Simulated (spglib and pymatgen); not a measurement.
## LuCoGe$_{2}$ structure problem

Given:

```cif
data_Co2Ge4Lu2
_chemical_formula_sum 'Lu2 Co2 Ge4'
_space_group_name_H-M_alt 'P 1'
_space_group_IT_number 1
_cell_length_a 8.52395
_cell_length_b 8.52395
_cell_length_c 4.04207
_cell_angle_alpha 90.000
_cell_angle_beta 90.000
_cell_angle_gamma 152.736
loop_
_space_group_symop_operation_xyz
  'x, y, z'
loop_
_atom_site_label
_atom_site_type_symbol
_atom_site_fract_x
_atom_site_fract_y
_atom_site_fract_z
_atom_site_occupancy
Lu1 Lu 0.11116 0.88884 0.25000 1
Lu2 Lu 0.88884 0.11116 0.75000 1
Co1 Co 0.32198 0.67802 0.25000 1
Co2 Co 0.67802 0.32198 0.75000 1
Ge1 Ge 0.74903 0.25097 0.25000 1
Ge2 Ge 0.25097 0.74903 0.75000 1
Ge3 Ge 0.45584 0.54416 0.25000 1
Ge4 Ge 0.54416 0.45584 0.75000 1
```

### Question
Determine the space group and list the independent atoms.

### Answer
Orthorhombic, point group mmm, Pearson symbol oS16; the primitive cell holds 8 atoms. Sites, in one of the equivalent choices of origin:

Space group Cmcm (No. 63); a = 4.0179 Å, b = 16.5677 Å, c = 4.0421 Å, α = β = γ = 90.00°

```
atom  site  symmetry       x       y       z
----  ----  --------  ------  ------  ------
Lu      4c       m2m  0.0000  0.1112  0.7500
Co      4c       m2m  0.0000  0.6780  0.2500
Ge      4c       m2m  0.0000  0.2510  0.2500
Ge      4c       m2m  0.0000  0.5442  0.2500
```

Coordinates from mp-973938 of the Materials Project (computed, not measured). By spglib and pymatgen, symprec 0.01 Å.
